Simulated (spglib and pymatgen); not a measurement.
Space group P2₁/c (No. 14); a = 7.445 Å, b = 7.628 Å, c = 15.098 Å, α = 90.00°, β = 101.88°, γ = 90.00°

```
atom  site  symmetry       x       y       z
----  ----  --------  ------  ------  ------
Si      4e         1  0.3653  0.8697  0.0007
Si      4e         1  0.1994  0.6296  0.1657
Si      4e         1  0.0570  0.8614  0.3358
S       4e         1  0.4162  0.1142  0.0729
S       4e         1  0.9117  0.1314  0.0787
S       4e         1  0.4076  0.6376  0.0844
S       4e         1  0.7433  0.3590  0.2499
S       4e         1  0.0825  0.1106  0.4033
S       4e         1  0.2251  0.3801  0.2331
```

**Question.** Compute the powder pattern for neutron radiation (λ = 1.5401 Å).

**Answer.** Simulated powder pattern, neutron, λ = 1.5401 Å (kinematic, ideal powder, no thermal factors, coherent scattering alone; the 30 strongest lines at most, above 1 %, up to 2θ = 90°):

```tsv
2θ (°)	I/Imax (%)	hkl
16.81	48	(110)
16.98	32	(-1 1 1)
18.76	30	(102)
21.45	64	(013)
24.65	19	(-1 0 4)
29.45	46	(202)
29.59	90	(023)
30.59	17	(-1 2 3)
30.68	46	(-2 0 4)
31.75	16	(212)
32.90	16	(-2 1 4)
33.53	13	(123)
39.85	25	(033)
47.63	57	(040)
48.92	55	(-4 0 2)
49.62	100	(225)
51.21	98	(-2 2 7)
57.00	26	(242)
57.49	28	(421)
57.73	28	(-2 4 4)
58.94	25	(-4 2 5)
60.20	13	(-1 2 9)
61.42	22	(029)+(046)
61.97	17	(218)
64.04	16	(-2 1 10)
65.46	13	(129)
70.67	59	(-4 4 2)
77.43	22	(0 0 12)+(-6 0 4)
77.44	16	(063)
84.07	15	(-4 2 11)
```

The structure is the DFT-relaxed one (GGA, GGA+U or r2SCAN) of Materials Project entry mp-1194773. Analysis: spglib and pymatgen, 0.01 Å.
